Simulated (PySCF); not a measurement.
Mg(Et)(GeH3) (C2H8GeMg), SMILES [Mg]([CH2]C)[GeH3].

Coordinates come from a B3LYP-D3(BJ)/def2-SVP optimisation. The structure was generated by enumeration; whether it is a known compound was not checked. One conformer was computed; it need not be the lowest.

Two levels are set side by side: TDA-PBE/def2-SVPD (PySCF) and TDA-CAM-B3LYP/def2-SVPD (PySCF). Vertical, same geometry. The lowest singlet is HOMO→LUMO 94 % with PBE and HOMO→LUMO 94 % with the other functional; states are paired by order. Differences are taken from unrounded values.

```csv
quantity,TDA-CAM-B3LYP,TDA-PBE,TDA-PBE minus TDA-CAM-B3LYP
lowest singlet excitation (eV),4.47,3.88,-0.58
lowest triplet excitation (TDA) (eV),4.02,3.59,-0.43
first bright state (f over 0.05) (eV),5.09,4.58,-0.51
its oscillator strength,0.52,0.43,-0.09
```

A lower first singlet is the usual sign of a functional without exact exchange. Differences between two approximate levels are no errors against the true value.

Rough cost on one machine, each run with all the roots and properties that it gave: TDA-CAM-B3LYP against TDA-PBE about 3 times.
